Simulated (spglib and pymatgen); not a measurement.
This cell was written in a non-standard basis with a shifted origin.

```xyz
30
Lattice="-0.4486 9.2434 0.0000 2.2965 12.4220 -10.4188 -9.1210 0.0000 0.0000" Properties=species:S:1:pos:R:3 pbc="T T T"
As    -8.5416     6.6461    -0.4108
As    -4.6619     2.6350    -0.1097
As    -1.1007    10.0383    -5.4337
As    -6.7906    15.2706    -5.1326
Mn    -6.2230     4.8317    -1.9986
Mn     0.4605     7.8416    -3.5448
Rb    -1.0584    13.8429    -6.7277
Rb    -2.4077    11.2524    -9.2345
Rb    -4.4851    17.1946    -7.5581
Rb    -3.8750     8.7966    -2.9728
Rb    -1.8875     3.8766    -2.5706
Rb    -8.5193     1.0749    -0.1649
Rb    -6.3643    11.5983    -5.3785
Rb     0.5705    17.1440    -8.4041
S     -3.5353    14.3802    -8.8646
S     -2.7528     1.6240    -0.0712
S     -3.0097    11.0492    -5.4723
S     -1.3470     7.8514    -5.4191
S     -7.9958     5.1764    -3.9709
S     -8.2556     4.4960    -0.4046
S     -6.6279     8.1773    -5.1388
S     -4.6168     5.4679    -3.9386
S     -6.1782    11.5255    -1.9799
S     -1.1458     7.2054    -1.6048
S     -4.4155     4.8218    -0.1243
S     -5.8290    10.5816    -8.8386
S     -6.7580    14.5137    -7.1236
S     -6.8878     7.4969    -1.5725
S      0.0692    10.7150    -7.0976
S     -0.0329    10.3911    -3.5635
```

Question: Reduce this cell to its standard setting and name the space group.

Answer: Triclinic, point group -1, Pearson symbol aP30; the primitive cell holds 30 atoms. Sites, in one of the equivalent choices of origin:

Space group P-1 (No. 2); a = 9.1210 Å, b = 9.2542 Å, c = 11.2334 Å, α = 105.71°, β = 104.14°, γ = 92.78°

```json
[
 {"atom": "Rb", "site": "2i", "symmetry": "1", "x": "0.5666", "y": "0.4832", "z": "0.2498"},
 {"atom": "Rb", "site": "2i", "symmetry": "1", "x": "0.7359", "y": "0.0167", "z": "0.0406"},
 {"atom": "Rb", "site": "2i", "symmetry": "1", "x": "0.1020", "y": "0.7405", "z": "0.5193"},
 {"atom": "Rb", "site": "2i", "symmetry": "1", "x": "0.1191", "y": "0.6815", "z": "0.1203"},
 {"atom": "Mn", "site": "2i", "symmetry": "1", "x": "0.3508", "y": "0.1373", "z": "0.4258"},
 {"atom": "As", "site": "2i", "symmetry": "1", "x": "0.4531", "y": "0.1114", "z": "0.7266"},
 {"atom": "As", "site": "2i", "symmetry": "1", "x": "0.1337", "y": "0.3126", "z": "0.2445"},
 {"atom": "S", "site": "2i", "symmetry": "1", "x": "0.4857", "y": "0.7410", "z": "0.0823"},
 {"atom": "S", "site": "2i", "symmetry": "1", "x": "0.5268", "y": "0.1210", "z": "0.2728"},
 {"atom": "S", "site": "2i", "symmetry": "1", "x": "0.2305", "y": "0.1325", "z": "0.6120"},
 {"atom": "S", "site": "2i", "symmetry": "1", "x": "0.0955", "y": "0.0765", "z": "0.2459"},
 {"atom": "S", "site": "2i", "symmetry": "1", "x": "0.0714", "y": "0.5793", "z": "0.7592"},
 {"atom": "S", "site": "2i", "symmetry": "1", "x": "0.6035", "y": "0.1651", "z": "0.6151"},
 {"atom": "S", "site": "2i", "symmetry": "1", "x": "0.2148", "y": "0.3309", "z": "0.0848"},
 {"atom": "S", "site": "2i", "symmetry": "1", "x": "0.3097", "y": "0.4125", "z": "0.4240"}
]
```

The structure is the DFT-relaxed one (GGA, GGA+U or r2SCAN) of Materials Project entry mp-1219636. Analysis: spglib and pymatgen, 0.01 Å.
